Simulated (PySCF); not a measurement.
Ligand exchange on a metal centre used in film growth or etching (Cd OCH3-Br). Gas-phase values, no solvent. One relaxed conformer stands for each flexible species; it need not be the lowest.

The charge on the central atom (Mulliken) from two functionals at the same geometries (r2SCAN-D4/def2-SVP), both in PySCF: PBE-D3(BJ)/def2-TZVP and TPSSh-D3(BJ)/def2-TZVP. 

| species | PBE-D3(BJ)/def2-TZVP (e) | TPSSh-D3(BJ)/def2-TZVP (e) |
|---|---|---|
| 0 of 2 OCH3 replaced by Br ([Cd(OCH3)2]) | 0.74 | 0.83 |
| 1 of 2 OCH3 replaced by Br | 0.70 | 0.78 |
| 2 of 2 OCH3 replaced by Br ([Cd(Br)2]) | 0.66 | 0.73 |

Over these rows, drawn at random from the members with no instability flagged (it was tested for open shells, ions and some series alone), PBE minus TPSSh-D3(BJ): mean -0.08 e, from -0.08 e to -0.07 e.
